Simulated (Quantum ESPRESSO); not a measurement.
## DyBPd3 with and without spin polarisation

Aim: the moments that DyBPd3 holds when they start parallel.

Calculated with Quantum ESPRESSO 7.5; PBE; plane waves with SSSP 1.3 efficiency PBE potentials, no spin-orbit coupling.

Most raw output is cut from this account.

## (1) Set-up

The structure is cubic, space group Pm-3m (No. 221). Conventional cell: a = 4.132 Å, b = 4.132 Å, c = 4.132 Å, α = 90.00°, β = 90.00°, γ = 90.00°. Dy has 12 Pd at 2.92 Å and 8 B at 3.58 Å nearest. B has 6 Pd at 2.07 Å and 8 Dy at 3.58 Å nearest. Nearest to Pd lie 2 B at 2.07 Å and 8 Pd at 2.92 Å and 4 Dy at 2.92 Å. Farther neighbours are not listed.

The cell comes from the Crystallography Open Database.

## (2) Run 1, typed as ferro +

The signs are those of the starting moments on the seeded atoms, the atoms that are given a moment.

File pw.in:

```
&CONTROL
  calculation = 'scf'
  prefix = 'pwscf'
  outdir = './tmp'
  pseudo_dir = './pseudo'
  disk_io = 'nowf'
/
&SYSTEM
  ibrav = 0
  nat = 5
  ntyp = 3
  ecutwfc = 60
  ecutrho = 400
  nbnd = 52
  occupations = 'smearing'
  smearing = 'fd'
  degauss = 0.00734986
  nspin = 2
  starting_magnetization(1) = 0.25
  starting_magnetization(2) = 0
  starting_magnetization(3) = 0
/
&ELECTRONS
  conv_thr = 1d-08
  electron_maxstep = 150
  mixing_beta = 0.3
/
ATOMIC_SPECIES
Dy    162.5000 Dy.paw.z_20.atompaw.wentzcovitch.v1.2.upf
B      10.8100 b_pbe_v1.4.uspp.F.UPF
Pd    106.4200 Pd_ONCV_PBE-1.0.oncvpsp.upf
CELL_PARAMETERS angstrom
   4.1320000000    0.0000000000    0.0000000000
   0.0000000000    4.1320000000    0.0000000000
   0.0000000000    0.0000000000    4.1320000000
ATOMIC_POSITIONS crystal
Dy      0.0000000000    0.0000000000    0.0000000000
B       0.5000000000    0.5000000000    0.5000000000
Pd      0.0000000000    0.5000000000    0.5000000000
Pd      0.5000000000    0.0000000000    0.5000000000
Pd      0.5000000000    0.5000000000    0.0000000000
K_POINTS automatic
8 8 8 0 0 0
```

The run is started by

```bash
> OMP_NUM_THREADS=1 mpirun -n 4 pw.x -nk 4 -in pw.in > pw.out
```

Wall time 2.4 min (4 MPI ranks of Arm Neoverse V2, shared host); peak memory 1.1 GiB.

Spin moment in the atom's sphere by atom:

```csv
atom,spin moment in the atom's sphere (μB)
Dy1,4.72
B2,0.01
Pd3,0.01
Pd4,0.01
Pd5,0.01
```

This step gave:

- smearing term TS: 0.4881 eV
- magnetization: 4.835 μB
- absolute magnetization: 4.836 μB
- final state: ferromagnetic

## (3) Run 2, typed as no spin polarisation

pw.in: that of step 2 with these lines changed.

```diff
@@ -13,3 +13,3 @@
   ecutrho = 400
-  nbnd = 52
+  nbnd = 49
   occupations = 'smearing'
@@ -17,6 +17,2 @@
   degauss = 0.00734986
-  nspin = 2
-  starting_magnetization(1) = 0.25
-  starting_magnetization(2) = 0
-  starting_magnetization(3) = 0
 /
```

Wall time 57 s (4 MPI ranks); peak memory 1 GiB.

This step gave:

* smearing term TS: 0.8686 eV
* final state: non-magnetic (no spin polarisation)

## (4) A faulty input

One input was spoiled on purpose, to see how the program answers.

pw.in: that of step 3 with these lines changed.

```diff
@@ -9,3 +9,3 @@
   ibrav = 0
-  nat = 5
+  nat = 6
   ntyp = 3
@@ -13,3 +13,3 @@
   ecutrho = 400
-  nbnd = 49
+  nbnd = 52
   occupations = 'smearing'
@@ -17,2 +17,6 @@
   degauss = 0.00734986
+  nspin = 2
+  starting_magnetization(1) = 0.25
+  starting_magnetization(2) = 0
+  starting_magnetization(3) = 0
 /
@@ -20,3 +24,3 @@
   conv_thr = 1d-08
-  electron_maxstep = 150
+  electron_maxstep = 50
   mixing_beta = 0.3
```

Wall time 0.5 s (4 MPI ranks); peak memory 0.06 GiB.

The run ended with an error.

The program's message: “read_cards (6): wrong number of columns in ATOMIC_POSITIONS”

The fault put into the input: a wrong number of atoms.

## (5) Energies of the orders

An order is kept where moments of 0.15 μB or more survive with the typed signs; meshes match where a doubled cell samples the same k points as the first cell.

Orders:

```csv
start,final state,typed order kept,energy over the lowest (meV a seeded atom),largest site moment (μB),net moment (μB a cell of the first run),mesh matched,CPU time (s)
ferro +,ferromagnetic,yes,0,4.716,4.835,yes,578.5
no spin polarisation,non-magnetic,-,3371,0,0,yes,226.6
```

## (6) The lowest state again, with its states saved

pw.in: that of step 4 with these lines changed.

```diff
@@ -5,3 +5,3 @@
   pseudo_dir = './pseudo'
-  disk_io = 'nowf'
+  disk_io = 'low'
 /
@@ -9,3 +9,4 @@
   ibrav = 0
-  nat = 6
+  celldm(1) = 8
+  nat = 5
   ntyp = 3
@@ -13,3 +14,3 @@
   ecutrho = 400
-  nbnd = 52
+  nbnd = 56
   occupations = 'smearing'
@@ -24,3 +25,3 @@
   conv_thr = 1d-08
-  electron_maxstep = 50
+  electron_maxstep = 150
   mixing_beta = 0.3
@@ -31,6 +32,6 @@
 Pd    106.4200 Pd_ONCV_PBE-1.0.oncvpsp.upf
-CELL_PARAMETERS angstrom
-   4.1320000000    0.0000000000    0.0000000000
-   0.0000000000    4.1320000000    0.0000000000
-   0.0000000000    0.0000000000    4.1320000000
+CELL_PARAMETERS alat
+   0.9760435433692    0.0000000000000    0.0000000000000
+   0.0000000000000    0.9760435433692    0.0000000000000
+   0.0000000000000    0.0000000000000    0.9760435433692
 ATOMIC_POSITIONS crystal
```

Run time: 2.9 min. Hardware: 4 MPI ranks; peak memory 1.2 GiB; 12 min of CPU time.

Read from the output:

```
smearing term TS       : 0.4881 eV
magnetization          : 4.835 μB
absolute magnetization : 4.836 μB
final state            : ferromagnetic
largest moment         : 4.716 μB
```

## (7) Another way to count moments

projwfc.x projects the saved states on orthogonalised atomic orbitals of the pseudopotential files.

Wall time 4 s (4 MPI ranks); peak memory 0.34 GiB; 16 s of CPU time.

```csv
atom,moment in the sphere (μB),Löwdin moment (μB),Löwdin charge (e)
Dy1,4.716,4.728,21.563
B2,0.009,0.029,3.938
Pd3,0.013,0.025,17.061
Pd4,0.013,0.025,17.061
Pd5,0.013,0.025,17.061
```

## (8) Summary of results

```json
{
  "state found": "ferromagnetic (from ferro +)",
  "largest site moment": "4.72 μB",
  "state without moments": "3371 meV a seeded atom higher"
}
```

In words: The largest moment reads 4.72 μB in the sphere and 4.73 μB by Löwdin projection; a site moment hangs on how space is shared out. No opposed start was run, so this says nothing of the order that the crystal takes. Open 4f shells have many stationary orbital fillings, so the state need not be the lowest, and spin-only moments miss the orbital part. Without a U the 4f states are treated as itinerant, which they seldom are. Energies are free energies at an electronic temperature of 1160 K, which lowers moments and differences where the moments are itinerant.

[Logs and program files are shortened in this print: banners, set-up blocks, solver, clock and traceback lines can be left out without a mark of their own.]

[Logs are printed without paths, hosts, clocks, repeated set-up lines and the standing remarks that a program may print on its own settings, such as how far it seeks lower states.]

[Hosts, paths, dates, database ids (printed as entryN), source tags and the programs' standing remarks are cut or masked in the printed files.]

[Where a cell is said to come from a database of computed structures, the database is the Materials Project.]
